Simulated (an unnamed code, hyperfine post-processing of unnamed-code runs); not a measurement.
# Li4Co3SnP4O16: isotropic lines and sites in a paramagnetic 31P spectrum

Calculated values: DFT, PBEsol+U, plane-wave PAW, default files (PAW set soft_2), collinear spin, scalar-relativistic (unnamed code), contact and point-dipole shifts scaled to 330 K with Θ = 0 K (a pure Curie law); spin-only moments, above the ordering temperature.

```cif
data_structure
_symmetry_space_group_name_H-M 'P 1'
_symmetry_Int_Tables_number 1
_cell_length_a 4.8251
_cell_length_b 6.0648
_cell_length_c 10.7273
_cell_angle_alpha 90.000
_cell_angle_beta 91.228
_cell_angle_gamma 90.000
_cell_volume 313.84
loop_
_atom_site_label
_atom_site_type_symbol
_atom_site_fract_x
_atom_site_fract_y
_atom_site_fract_z
_atom_site_occupancy
Sn1 Sn 0.99780 0.50000 0.71529 1
Co2 Co 0.47621 0.50000 0.21609 1
Co3 Co 0.47420 0.00000 0.80024 1
Co4 Co 0.99214 0.00000 0.27838 1
P5 P 0.12416 0.00000 0.57986 1
P6 P 0.40998 0.00000 0.10087 1
P7 P 0.54502 0.50000 0.92590 1
P8 P 0.93127 0.50000 0.38500 1
O9 O 0.23900 0.00000 0.44532 1
O10 O 0.26610 0.19849 0.65188 1
O11 O 0.26610 0.80151 0.65188 1
O12 O 0.24860 0.50000 0.38674 1
O13 O 0.22905 0.50000 0.93722 1
O14 O 0.27978 0.20203 0.17092 1
O15 O 0.27978 0.79797 0.17092 1
O16 O 0.27214 0.00000 0.96808 1
O17 O 0.69794 0.50000 0.05541 1
O18 O 0.65414 0.70845 0.85497 1
O19 O 0.65414 0.29155 0.85497 1
O20 O 0.72783 0.00000 0.10255 1
O21 O 0.80846 0.00000 0.58240 1
O22 O 0.79599 0.70508 0.31829 1
O23 O 0.79599 0.29492 0.31829 1
O24 O 0.80412 0.50000 0.51738 1
Li25 Li 0.53470 0.24222 0.48605 1
Li26 Li 0.53470 0.75778 0.48605 1
Li27 Li 0.98033 0.74596 0.01952 1
Li28 Li 0.98033 0.25404 0.01952 1
```

31P MAS at 9.4 T (162.2 MHz), 60 kHz, 330 K; contact and dipolar shift alone, no orbital or quadrupolar part; lines under 1.5 % of the strongest are left out. Lines of the NMR spectrum (strongest = 100):

| position (ppm) | intensity |
| --- | --- |
| 218.3 | 2.1 |
| 588.3 | 11 |
| 958.3 | 40 |
| 1328.3 | 28 |
| 1698.2 | 17 |
| 1816.7 | 2.0 |
| 2030.0 | 6.2 |
| 2068.2 | 15 |
| 2186.7 | 7.2 |
| 2400.0 | 14 |
| 2438.2 | 4.8 |
| 2556.7 | 100 |
| 2740.6 | 9.3 |
| 2770.0 | 73 |
| 2926.7 | 10 |
| 3110.6 | 100 |
| 3140.0 | 24 |
| 3480.6 | 7.7 |
| 3510.0 | 1.8 |
| 3850.6 | 1.7 |

Q: Find the isotropic shifts among the lines and assign them to the P sites.

Sidebands are spaced by 370 ppm (the spinning rate over the resonance of 162.2 MHz). An isotropic line need not be the tallest: it is the area-weighted centre of its own family of sidebands, and the one that stays put when the rate is changed. Isotropic shifts: 1328 ppm for atom 5 (3 Co through links of 97° (2) and 125° (2)), reduced anisotropy 1182 ppm; 3111 ppm for atom 6 (5 Co through links of 95° (2) and 124 to 127° (4)), reduced anisotropy 386 ppm; 2770 ppm for atom 7 (3 Co through links of 120° (1) and 133° (2)), reduced anisotropy -678 ppm; 2557 ppm for atom 8 (4 Co through links of 93° (2) and 121 to 126° (3)), reduced anisotropy -407 ppm. The families' total areas stand as 1:1:1:1; where areas are equal the match rests on the calculation.

Measured cost of this study's runs, whether or not they are used above (unnamed code, Li4Co3SnP4O16, 28 atoms, cutoff 420 eV), all on 4 threads of Intel Xeon Platinum 8375C at 2.90GHz (Ice Lake), shared host:

| run | level | k-mesh | runs | wall time |
| --- | --- | --- | --- | --- |
| relaxation of atoms and fields at the nuclei | PBEsol+U, spin-polarised | 4×3×2 | 1 | 5.7 min |
| SCF and fields at the nuclei | PBEsol+U, spin-polarised | 4×4×2 | 4 | 91 s to 2 min each |
| SCF and fields at the nuclei | PBEsol, spin-polarised | 4×4×2 | 1 | 60 s |
| SCF and fields at the nuclei | LDA+U, spin-polarised | 4×4×2 | 1 | 83 s |

[Logs are printed without paths, hosts, clocks, repeated set-up lines and the standing remarks that a program may print on its own settings, such as how far it seeks lower states.]

[Hosts, paths, dates, database ids (printed as entryN), source tags and the programs' standing remarks are cut or masked in the printed files.]
